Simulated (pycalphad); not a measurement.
Computed with pycalphad from the COST 507 light-alloy database (1999), at 1 atm. The data set is of 1999 and partly superseded. Kinetics are ignored, which matters at the lower temperatures.

## Al-0.21Mn (at.%): equilibrium cooling sequence

```tsv
T (K)	phases above	phases below
933.0	LIQUID	FCC_A1 + LIQUID
932.7	FCC_A1 + LIQUID	FCC_A1
817 ± 1	FCC_A1	AL12MN + FCC_A1
```

Changes were sought between steps of 25 K, so a narrower field can be missed.

Database names, with the compositions (at.%) that they take in these runs: AL12MN: Al 92 Mn 8. FCC_A1 is fcc.
